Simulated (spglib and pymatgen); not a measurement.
# TbAl4Ni in Cmcm

Space group Cmcm (No. 63); a = 4.0524 Å, b = 15.3817 Å, c = 6.5481 Å, α = β = γ = 90.00°

| atom | site | symmetry | x | y | z |
|---|---|---|---|---|---|
| Tb | 4c | m2m | 0.0000 | 0.1169 | 0.2500 |
| Al | 8f | m.. | 0.0000 | 0.3104 | 0.0531 |
| Al | 4b | 2/m.. | 0.0000 | 0.5000 | 0.0000 |
| Al | 4c | m2m | 0.0000 | 0.0773 | 0.7500 |
| Ni | 4c | m2m | 0.0000 | 0.2261 | 0.7500 |

**Question.** List all atoms of the conventional cell.

**Answer.** 24 atoms, in fractional coordinates:

```csv
atom,x,y,z
Tb,0.0000,0.1169,0.2500
Tb,0.0000,0.8831,0.7500
Tb,0.5000,0.3831,0.7500
Tb,0.5000,0.6169,0.2500
Al,0.0000,0.3104,0.0531
Al,0.0000,0.3104,0.4469
Al,0.0000,0.6896,0.5531
Al,0.0000,0.6896,0.9469
Al,0.5000,0.1896,0.5531
Al,0.5000,0.1896,0.9469
Al,0.5000,0.8104,0.0531
Al,0.5000,0.8104,0.4469
Al,0.0000,0.5000,0.0000
Al,0.0000,0.5000,0.5000
Al,0.5000,0.0000,0.0000
Al,0.5000,0.0000,0.5000
Al,0.0000,0.0773,0.7500
Al,0.0000,0.9227,0.2500
Al,0.5000,0.4227,0.2500
Al,0.5000,0.5773,0.7500
Ni,0.0000,0.2261,0.7500
Ni,0.0000,0.7739,0.2500
Ni,0.5000,0.2739,0.2500
Ni,0.5000,0.7261,0.7500
```

The structure is the DFT-relaxed one (GGA, GGA+U or r2SCAN) of Materials Project entry mp-4353. (spglib and pymatgen; tolerance 0.01 Å.)
